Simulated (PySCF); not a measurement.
PySCF job for dichlorodifluoromethane (CCl₂F₂), SMILES ClC(F)(Cl)F, PBE/pcJ-1. The structure is a stationary point at PBE-D3(BJ)/def2-SVP.

```python
import numpy as np
from pyscf import gto, scf, dft
from pyscf.prop.ssc import rks as ssc

mol = gto.M(
    atom='''
    F     0.00000000   -1.08439516    1.13144115
    C     0.00000000    0.00000000    0.34846049
    F     0.00000000    1.08439515    1.13144116
    Cl   -1.47225193    0.00000000   -0.66049129
    Cl    1.47225193    0.00000000   -0.66049129
    ''',
    basis='pcJ-1',
    charge=0,
    spin=0,
    max_memory=1600,
    verbose=3,
)
mf = dft.RKS(mol, xc='pbe')
mf.grids.level = 3
mf.conv_tol = 1e-10
mf.max_cycle = 100
mf.kernel()
j = ssc.SSC(mf)
j.with_fcsd = True
j.max_cycle_cphf = 80
j.conv_tol = 1e-7
e11 = j.kernel()
```

It prints:

```
converged SCF energy = -1151.76129619247
Reduced spin-spin coupling constant K (Hz)
               #0        #1        #2        #3        #4
        0 F    0.00000
        1 C  -62.94806   0.00000
        2 F   -2.35491 -62.94877   0.00000
        3 Cl  -3.41135 -65.41253  -3.41119   0.00000
        4 Cl  -3.41263 -65.41508  -3.41264 -10.59550   0.00000
Spin-spin coupling constant J (Hz)
               #0        #1        #2        #3        #4
        0 F    0.00000
        1 C  -464.94641   0.00000
        2 F  -65.09867 -464.95166   0.00000
        3 Cl  -9.82742 -50.34970  -9.82696   0.00000
        4 Cl  -9.83110 -50.35166  -9.83112  -3.18090   0.00000
```

Self-consistency was reached.

Cost: around 40 core-seconds (rough).
